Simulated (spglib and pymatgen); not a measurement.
Space group Pnma (No. 62); a = 12.5940 Å, b = 3.4525 Å, c = 6.1200 Å, α = 90.00°, β = 90.00°, γ = 90.00°

```json
[
 {"atom": "Lu", "site": "4c", "symmetry": ".m.", "x": "0.0506", "y": "0.2500", "z": "0.2498"},
 {"atom": "H", "site": "4c", "symmetry": ".m.", "x": "0.3467", "y": "0.2500", "z": "0.4568"},
 {"atom": "H", "site": "4c", "symmetry": ".m.", "x": "0.1191", "y": "0.2500", "z": "0.6870"},
 {"atom": "Cl", "site": "4c", "symmetry": ".m.", "x": "0.2108", "y": "0.7500", "z": "0.3822"},
 {"atom": "O", "site": "4c", "symmetry": ".m.", "x": "0.0793", "y": "0.7500", "z": "0.0013"},
 {"atom": "O", "site": "4c", "symmetry": ".m.", "x": "0.0471", "y": "0.2500", "z": "0.6296"}
]
```

Task: Decompose the zone-centre vibrations into irreducible representations and say which are IR or Raman active.

Result: Point group mmm, 24 atoms in the primitive cell, 72 modes. Γ = 12Ag + 6B1g + 12B2g + 6B3g + 6Au + 12B1u + 6B2u + 12B3u. Acoustic: B1u + B2u + B3u. IR active: 11B1u + 5B2u + 11B3u. Raman active: 12Ag + 6B1g + 12B2g + 6B3g. Silent: 6Au. (Labels as in phonopy's character tables, standard setting.)

The structure is the DFT-relaxed one (GGA, GGA+U or r2SCAN) of Materials Project entry mp-976349. (spglib and pymatgen; tolerance 0.01 Å.)
